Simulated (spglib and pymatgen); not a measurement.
Space group I-42m (No. 121); a = 6.8932 Å, b = 6.8932 Å, c = 9.8104 Å, α = 90.00°, β = 90.00°, γ = 90.00°

```tsv
atom	site	symmetry	x	y	z
Sm	2a	-42m	0.0000	0.0000	0.0000
Sn	4c	222.	0.0000	0.5000	0.0000
Sn	8i	..m	0.3242	0.3242	0.2054
Ru	8i	..m	0.1726	0.1726	0.4218
```

Which lines does a powder of this crystal give with Ag Kα radiation (λ = 0.560885 Å)?

Simulated powder pattern, Ag Kα, λ = 0.560885 Å (kinematic, ideal powder, no thermal factors, no anomalous dispersion; the 30 strongest lines at most, above 1 %, up to 2θ = 30°):

```csv
2θ (°),d (Å),I/Imax (%),hkl
5.70,5.640,12,(101)
6.56,4.905,14,(002)
10.89,2.955,30,(103)
10.94,2.941,81,(211)
11.41,2.820,80,(202)
13.22,2.437,52,(220)
14.36,2.243,100,(213)
14.40,2.237,72,(301)
14.71,2.191,69,(114)
14.76,2.183,17,(222)
14.78,2.180,39,(310)
16.14,1.998,16,(204)
18.67,1.729,39,(224)
19.57,1.650,18,(323)
19.59,1.648,16,(411)
19.86,1.626,13,(402)
19.88,1.625,21,(330)
20.97,1.541,19,(420)
21.72,1.489,41,(413)
21.89,1.477,18,(206)
21.99,1.470,14,(422)
23.57,1.373,12,(107)
24.82,1.305,38,(424)
27.11,1.196,12,(307)
27.40,1.184,14,(514)
27.45,1.182,12,(530)
28.10,1.155,13,(208)
28.26,1.149,18,(600)
28.73,1.130,18,(327)
29.78,1.091,13,(444)
```

The structure is the DFT-relaxed one (GGA, GGA+U or r2SCAN) of Materials Project entry mp-20208. Analysis: spglib and pymatgen, 0.01 Å.
